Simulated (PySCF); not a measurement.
Gas-phase reaction: HCN + 2 CH₃ = NH + C₃H₆ (cyclic)

Energies from PySCF, thermal terms from the rigid-rotor harmonic-oscillator model, ideal gas at 1 bar. The comparison is the NASA 1993 polynomial table, which mixes measured and estimated data. † marks an energy on the PBE0/def2-TZVP geometry and frequencies; other levels use their own. MP2 and CCSD(T) freeze the core. 6-31G* has spherical d functions here. Open shells (unrestricted): CH₃ (multiplicity 2), NH (multiplicity 3); the rest are closed-shell singlets. MP2 isn't extrapolated to the basis-set limit. CCSD(T) isn't extrapolated to the basis-set limit. The table's entry may be an old estimate for NH (not checked at source).

```tsv
level	ΔH°(298 K), kJ
table	-18.5
CCSD(T)/def2-SVP†	(withheld)
HF/6-31G*	(withheld)
MP2/def2-SVP†	-15.1
MP2/def2-TZVPP†	(withheld)
LDA/def2-TZVP†	-79.5
```

Fill in the missing entries.


- CCSD(T)/def2-SVP†, ΔH°(298 K), kJ: -21.7
- HF/6-31G*, ΔH°(298 K), kJ: -36.8
- MP2/def2-TZVPP†, ΔH°(298 K), kJ: -7.0
